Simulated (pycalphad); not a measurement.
Computed with pycalphad from the COST 507 light-alloy database (1999), at 1 atm. The database dates from 1999; later assessments differ in places, in temperatures and in the compounds included. The system is extrapolated from its subsystems; higher-order compounds may be missing. Phase fractions are per mole of atoms.

Question: Give the equilibrium state of Al-15.6Mg-5.85Fe (at.%) at 817 °C.

Answer: LIQUID, fraction 0.772, with 20.2 Mg, 0.50 Fe at.%; AL13FE4, fraction 0.228, with no Mg, 24.0 Fe at.%.

Question: Give the equilibrium state of Al-15.6Mg-5.85Fe (at.%) at 417 °C.

Answer: FCC_A1, fraction 0.553, with 14.2 Mg, <0.01 Fe at.%; AL13FE4, fraction 0.248, with no Mg, 23.6 Fe at.%; ALMG_BETA, fraction 0.199, with 38.9 Mg, no Fe at.%.

Database names, with the compositions (at.%) that they take in these runs: AL13FE4: Al 76 Fe 24; ALMG_BETA: Al 61 Mg 39. FCC_A1 is fcc. An entry "none" or "no" means that the model of the phase leaves that element out.
